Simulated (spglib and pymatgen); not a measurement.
A powder of LiCr4InS8 is cubic.

Simulated powder pattern, Fe Kα, λ = 1.93735 Å (kinematic, ideal powder, no thermal factors, no anomalous dispersion; the 18 strongest lines at most, above 1 %, up to 2θ = 90°):

```tsv
2θ (°)	I/Imax (%)
18.88	38
21.84	32
31.08	34
36.62	100
38.31	11
44.53	43
48.77	11
50.12	11
55.29	11
58.97	56
64.80	75
68.16	5.3
69.26	7.1
76.79	12
77.85	3.9
82.03	7.0
85.13	6.5
86.16	4.5
```

Question: Assign Miller indices and find the cell.

Answer: With 1/d² = (h² + k² + l²)/a², the values of sin²θ stand in the ratios 3 : 4 : 8 : 11 : 12 : 16 : 19 : 20 : 24 : 27 : 32 : 35 : 36 : 43 : 44 : 48 : 51 : 52. Centring F, a = b = c = 10.227 Å, α = β = γ = 90.00°. Lines: 18.88° (111), 21.84° (200), 31.08° (220), 36.62° (311), 38.31° (222), 44.53° (400), 48.77° (331), 50.12° (420), 55.29° (422), 58.97° (511)+(333), 64.80° (440), 68.16° (531), 69.26° (442)+(600), 76.79° (533), 77.85° (622), 82.03° (444), 85.13° (551)+(711), 86.16° (640). The structure behind the pattern has space group F-43m (No. 216); the lines alone need not fix it.

The structure is the DFT-relaxed one (GGA, GGA+U or r2SCAN) of Materials Project entry mp-1211182. Worked out with spglib and pymatgen to 0.01 Å.
